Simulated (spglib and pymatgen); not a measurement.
Simulated powder pattern, Co Kα, λ = 1.79026 Å (kinematic, ideal powder, no thermal factors, no anomalous dispersion; the 14 strongest lines at most, above 1 %, up to 2θ = 90°):

```csv
2θ (°),I/Imax (%)
8.57,77
28.56,38
31.14,100
35.78,80
35.93,31
39.30,33
40.35,79
41.90,43
43.43,74
44.15,41
49.08,38
53.64,52
58.27,39
66.84,37
```

Pick the candidate that matches the pattern.
A) LaErAl4, F-43m (No. 216), a = b = c = 7.9935 Å, α = β = γ = 90.00°
B) LaPrAl4, F-43m (No. 216), a = b = c = 8.0993 Å, α = β = γ = 90.00°
C) LaGdAl4, F-43m (No. 216), a = b = c = 8.0194 Å, α = β = γ = 90.00°
D) La6Al5Fe9, I4/mcm (No. 140), a = b = 8.2080 Å, c = 23.9617 Å, α = β = γ = 90.00°

D, La6Al5Fe9, I4/mcm (No. 140), a = b = 8.2080 Å, c = 23.9617 Å, α = β = γ = 90.00°

Other candidates: LaGdAl4, DFT-relaxed, Materials Project mp-1223045; LaPrAl4, DFT-relaxed, Materials Project mp-1222762; LaErAl4, DFT-relaxed, Materials Project mp-1222875.

Coordinates from mp-1211603 of the Materials Project (computed, not measured). Analysis: spglib and pymatgen, 0.01 Å.
